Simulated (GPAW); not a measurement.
# Core-hole calculation of the N K edge in rock-salt (TiN)₁₋ₓ(ZrN)ₓ at x = 0.875, part 3 of 3

What does the N K edge look like in rock-salt (TiN)₁₋ₓ(ZrN)ₓ at x = 0.875?

GPAW 26.7.0; X-ray absorption from dipole matrix elements to empty bands, plane-wave PAW PBE.

So far. Step 5 (Spectrum with XCH, N atom 2): Main maxima below 24 eV (height): 2.2 eV (2.03), 6.7 eV (1.71) and 11.7 eV (1.29). A K edge sees empty p states; the first features are N p mixed into the empty d states of the Ti and Zr neighbours, and the broad ones above probably into the cations' higher empty bands. Step 5 (Spectrum with XCH, N atom 2): The total-energy difference is 405.33 eV.

## 7. Spectrum with XCH, Ti atom 5

The holes are 6.4 Å apart. The excited electron is kept in the cell, where it fills the lowest empty states and screens the hole. After the field has converged, empty bands are computed with the density fixed and the dipole matrix elements are summed.

The absorber has 3 N at 2.21 Å and 3 N at 2.22 Å (octahedral).

xas.py reads:

```python
import numpy as np
from ase import Atoms
from ase.parallel import parprint, paropen
from gpaw import GPAW, PW, FermiDirac, Mixer, MixerDif, setup_paths
from gpaw.test import gen
setup_paths.insert(0, '.')
gen('Ti', name='fch1s', xcname='PBE', corehole=(1, 0, 1), write_xml=True)
from gpaw.mpi import world
world.barrier()

atoms = Atoms('ZrNZrNTiNZrNZrNZrNZrNZrN',
    cell=[[0, 4.53575, 4.53575],
     [4.53575, 0, 4.53575],
     [4.53575, 4.53575, 0]],
    scaled_positions=[[0.000316, 0.000314, 0.0005287],
     [0.7552612, 0.2559214, 0.2451867],
     [0.0003065, 0.0005586, 0.5004747],
     [0.7500651, 0.2502046, 0.7503234],
     [0.9999406, 0.5012908, 0.0016609],
     [0.7553662, 0.7457143, 0.2452108],
     [0.0000946, 0.5006576, 0.5001196],
     [0.7553725, 0.7455267, 0.7555732],
     [0.5000352, 0.0006187, 0.0006976],
     [0.2452765, 0.2557301, 0.2452436],
     [0.5000865, 0.0002754, 0.4996406],
     [0.2446192, 0.2555559, 0.7556935],
     [0.5000705, 0.5005263, 0.0004622],
     [0.2504597, 0.7507773, 0.250591],
     [0.5000767, 0.501047, 0.5004211],
     [0.2452096, 0.7454652, 0.7554565]],
    pbc=True)
atoms.calc = calc = GPAW(legacy_gpaw=True, mode=PW(500, force_complex_dtype=True), xc='PBE', setups={4: 'fch1s'},
    kpts={'size': (4, 4, 4), 'gamma': True}, occupations=FermiDirac(0.1),
    charge=-1, mixer=Mixer(0.1, 5, 50), maxiter=150,
    convergence={'density': 0.0001, 'eigenstates': 1e-6}, txt='scf.txt')
energy = atoms.get_potential_energy() + calc.get_reference_energy()
ef = calc.get_fermi_level()
out = dict(energy=energy, fermi=ef, forces=atoms.get_forces().tolist())
parprint(f'all-electron energy {energy:.4f} eV, Fermi level {ef:.4f} eV')
ev = np.array([[calc.get_eigenvalues(k, s) for k in range(len(calc.get_ibz_k_points()))] for s in range(calc.get_number_of_spins())])
out['homo'], out['lumo'], out['counts'] = ev[ev < ef].max(), ev[ev > ef].min(), sorted(set((ev < ef).sum((0, 2)).tolist()))
out['filled'] = (ev[:, 0] < ef).sum(1).tolist()

from ase.units import Ha
from gpaw.xas import dipole_matrix_elements
nb = int(calc.get_number_of_electrons() / 2) + 137
top, nb = nb, nb + 8 + nb // 12
nscf = calc.fixed_density(kpts={'size': (6, 6, 6), 'gamma': True}, nbands=nb,
    convergence={'bands': top, 'eigenstates': 5e-3}, maxiter=60, txt='nscf.txt')
cell = atoms.cell.array
ops = [cell.T @ U.T @ np.linalg.inv(cell.T) for U in nscf.wfs.kd.symmetry.op_scc]
E = np.arange(-6, 30, 0.1)
fwhm = np.interp(E, [4, 25], [0.94, 3.5])
Y, X, zero, highest = 0, 0, 1e9, 1e9
for spin in range(nscf.get_number_of_spins()):
    wfs = nscf.wfs
    mine = wfs.bd.get_slice()  # this rank's bands
    A = dipole_matrix_elements(wfs.setups[4])
    eps = np.zeros((wfs.kd.nibzkpts, nb))
    d = np.zeros((3, A.shape[1], wfs.kd.nibzkpts, nb), complex)
    for kpt in wfs.kpt_u:
        if kpt.s == spin and 4 in kpt.P_ani:
            eps[kpt.k, mine] = kpt.eps_n * Ha
            d[:, :, kpt.k, mine] = (kpt.weight * wfs.nspins / 2) ** 0.5 * np.inner(A, kpt.P_ani[4])
    world.sum(eps)
    world.sum(d)
    T = np.einsum('amkn,bmkn->abkn', d, d.conj()).real
    T = sum(np.einsum('ai,ijkn,bj->abkn', R, T, R) for R in ops) / len(ops)
    empty = eps > ef
    zero, highest = min(zero, eps[empty].min()), min(highest, eps[:, top - 1].min())
    lines = [(eps, T, empty)] if spin == 0 else lines + [(eps, T, empty)]
for eps, T, empty in lines:
    f = np.einsum('aakn->akn', T).reshape(3, -1)
    x = eps.ravel() - zero
    w = np.interp(x, E, fwhm) / 2.35482
    g = np.exp(-0.5 * ((E[:, None] - x) / w) ** 2) / (w * (2 * np.pi) ** 0.5)
    Y = Y + (f * empty.ravel()) @ g.T
    X = X + (f * ~empty.ravel()) @ g.T
out.update(E=E.round(2).tolist(), xas=Y.tolist(), xes=X.tolist(), zero=zero, valid=highest - zero, nk=len(eps), nb=nb)
for i in range(0, len(E), 10):
    parprint(f'{E[i]:7.2f}', *(f'{v:10.3e}' for v in Y[:, i]))
import json
with paropen('out.json', 'w') as f:
    json.dump(out, f)
```

The run is started by

```sh
> OMP_NUM_THREADS=1 mpirun -n 4 gpaw python xas.py
```

Numbers of over 12 decimals in the logs are rounded to 6 here.

Output:

```text
Input parameters:
  charge: -1
  convergence: {density: 0.0001,
                eigenstates: 1e-06}
  kpts: {gamma: True,
         size: (4, 4, 4)}
  maxiter: 150
  mixer: {backend: pulay,
          beta: 0.1,
          method: separate,
          nmaxold: 5,
          weight: 50}
  mode: {ecut: 500.0,
         force_complex_dtype: True,
         name: pw}
  occupations: {fixmagmom: False,
[...]
*d    :     0.343888
--------------------------------

Diagonalizing with gridspacing h=0.050

state   all-electron     PAW
-------------------------------
3s:      -2.998602    -2.998884
3p:      -2.109826    -2.110472
3d:      -0.656112    -0.656704
*f:                   -0.028297
-------------------------------
all-electron energy -715497.5427 eV, Fermi level 12.8169 eV
[...]
28.00  5.910e-07  5.913e-07  5.917e-07
  29.00  5.809e-07  5.811e-07  5.813e-07
[key lines of the parts left out:]
Converged after 20 iterations.
Dipole moment: (-0.717052, -0.554033, -0.363776) |e|*Ang
Free energy:   -160.468260
Fermi level: 12.81694
```

It took 17 min on 4 MPI ranks of Arm Neoverse V1, shared host; peak memory 1.2 GiB.

The Ti K spectrum, Ti atom 5, excited-electron core hole (neutral cell) (energy from the lowest empty level; intensity scaled to a mean of 1 over the first 20 eV):

| E (eV) | intensity |
| --- | --- |
| -2.0 | 0.00 |
| -1.5 | 0.00 |
| -1.0 | 0.00 |
| -0.5 | 0.00 |
| 0.0 | 0.01 |
| 0.5 | 0.02 |
| 1.0 | 0.04 |
| 1.5 | 0.05 |
| 2.0 | 0.05 |
| 2.5 | 0.07 |
| 3.0 | 0.08 |
| 3.5 | 0.11 |
| 4.0 | 0.25 |
| 4.5 | 0.58 |
| 5.0 | 0.91 |
| 5.5 | 0.94 |
| 6.0 | 0.65 |
| 6.5 | 0.40 |
| 7.0 | 0.36 |
| 7.5 | 0.43 |
| 8.0 | 0.53 |
| 8.5 | 0.62 |
| 9.0 | 0.75 |
| 9.5 | 0.89 |
| 10.0 | 0.94 |
| 10.5 | 0.96 |
| 11.0 | 1.13 |
| 11.5 | 1.53 |
| 12.0 | 2.09 |
| 12.5 | 2.56 |
| 13.0 | 2.70 |
| 13.5 | 2.55 |
| 14.0 | 2.29 |
| 14.5 | 2.10 |
| 15.0 | 1.96 |
| 15.5 | 1.78 |
| 16.0 | 1.51 |
| 16.5 | 1.22 |
| 17.0 | 1.01 |
| 17.5 | 0.93 |
| 18.0 | 0.95 |
| 18.5 | 1.04 |
| 19.0 | 1.13 |
| 19.5 | 1.19 |
| 20.0 | 1.21 |
| 20.5 | 1.19 |
| 21.0 | 1.16 |
| 21.5 | 1.13 |
| 22.0 | 1.10 |
| 22.5 | 1.07 |
| 23.0 | 1.03 |
| 23.5 | 0.97 |
| 24.0 | 0.92 |
| 24.5 | 0.88 |
| 25.0 | 0.88 |
| 25.5 | 0.93 |
| 26.0 | 1.00 |
| 26.5 | 1.09 |
| 27.0 | 1.18 |
| 27.5 | 1.26 |
| 28.0 | 1.30 |
| 28.5 | 1.30 |
| 29.0 | 1.27 |
| 29.5 | 1.23 |

Main maxima below 29 eV (height): 5.3 eV (0.97), 13.0 eV (2.70), 20.0 eV (1.21) and 28.3 eV (1.30). A K edge sees empty p states. The first eV above the zero hold little dipole weight, as the lowest empty bands are of d character; the main edge, of 4p character, rises through 0.6 near 8 eV above the zero.

The total-energy difference is 4984.10 eV. One term is added: -22.82 eV, since the hole is spin-paired here and a spin-polarised one costs that much less in the free atom (computed apart). The photon energy is then 4961.28 eV. The tabulated edge of the element is 4966 eV. The functional leaves an error of a few eV in such absolute values.

## 8. Summary of results

```yaml
absorber_and_edge: N K, atom 2 of the ground-state input (counted from 1)
surroundings: 1 Ti at 2.22 Å, 4 Zr at 2.27 Å and 1 Zr at 2.32 Å (distorted octahedral)
highest_intensity_below_16_ev: 2.2 eV above the zero, height 2.03
photon_energy_of_the_zero_with_the_added_terms: 397.5 eV (raw 405.3 eV; uncertain by a few eV)
```

The N K edge of atom 2, with 1 Ti at 2.22 Å, 4 Zr at 2.27 Å and 1 Zr at 2.32 Å (distorted octahedral), has its highest intensity of the first 16 eV at 2.2 eV above the zero, near 400 eV in photon energy (uncertain by a few eV), 2.0 times the mean level of the first 20 eV (Gaussian full width 0.9 eV up to 4 eV, rising linearly to 3.5 eV at 25 eV). At the N K edge of atom 2 polarisation matters most near 2.1 eV, where the curves differ by 2.3 on this scale. The holes are only 6.4 Å apart, so the shape is probably not converged with cell size; no larger cell was run here.

[Banner, clock and machine lines of the logs are left out without a mark of their own.]

[Logs are printed without paths, hosts, clocks, repeated set-up lines and the standing remarks that a program may print on its own settings, such as how far it seeks lower states.]

[Hosts, paths, dates, database ids (printed as entryN), source tags and the programs' standing remarks are cut or masked in the printed files.]

[Lists of maxima count a maximum above −3 eV only where it reaches 4 % of the highest in the window and stands out from its surroundings by 2 % of it (1.5 % where it reaches 55 %); shoulders and weaker maxima are passed over, and of the rest the first, up to two pre-edge ones and the few strongest are named.]
